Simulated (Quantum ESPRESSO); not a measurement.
Field gradients of Cs2YTlI6 from PBE PAW (JTH datasets; density from pw.x of a modified build of Quantum ESPRESSO, gradients reconstructed from it by a script). The input of pw.x:

```
&CONTROL
  calculation = 'scf'
  prefix = 'x'
  pseudo_dir = './pseudo'
  outdir = './out'
  tprnfor = .true.
/
&SYSTEM
  ibrav = 0
  nat = 10
  ntyp = 4
  ecutwfc = 40
  ecutrho = 160
  occupations = 'fixed'
  nbnd = 46
/
&ELECTRONS
  conv_thr = 1e-11
/
ATOMIC_SPECIES
Cs 132.905 Cs.GGA_PBE-JTH.UPF
Y 88.906 Y.GGA_PBE-JTH.UPF
Tl 204.380 Tl.GGA_PBE-JTH.UPF
I 126.904 I.GGA_PBE-JTH.UPF
CELL_PARAMETERS angstrom
    0.000000000000     6.421375000000     6.421375000000
    6.421375000000     0.000000000000     6.421375000000
    6.421375000000     6.421375000000     0.000000000000
ATOMIC_POSITIONS crystal
Cs     0.750000000000     0.750000000000     0.750000000000
Cs     0.250000000000     0.250000000000     0.250000000000
Y     -0.000000000000    -0.000000000000     0.000000000000
Tl     0.500000000000     0.500000000000     0.500000000000
I      0.764090000000     0.235910000000     0.235910000000
I      0.235910000000     0.764090000000     0.764090000000
I      0.235910000000     0.764090000000     0.235910000000
I      0.764090000000     0.235910000000     0.764090000000
I      0.235910000000     0.235910000000     0.764090000000
I      0.764090000000     0.764090000000     0.235910000000
K_POINTS automatic
3 3 3 0 0 0
```
The geometry is a computed Materials Project entry, not a measured one. It is Cs2YTlI6 in Fm-3m; whether this form has been observed was not checked. Stability against distortions was not tested. The run has no spin polarisation.

Vzz is the sum of three terms, each taken along its main axis: the smooth valence density, the ions (nucleus and frozen core) with the augmentation charges of all other spheres, and the all-electron minus smooth density in the atom's own sphere. The split hangs on the datasets.  Cores are frozen. I had no test against all-electron runs. Spin–orbit coupling is left out, a limit on I.

| site | smooth valence density | ions and other spheres | own sphere | Vzz (a.u.) |
|---|---|---|---|---|
| I (atoms 5, 6, 7, 8, 9, 10) | -0.130 | 0.151 | (withheld) | (withheld) |

Problem. What belongs in the gaps?

Solution. 
- I (atoms 5, 6, 7, 8, 9, 10), own sphere: 1.967
- I (atoms 5, 6, 7, 8, 9, 10), Vzz (a.u.): 1.988
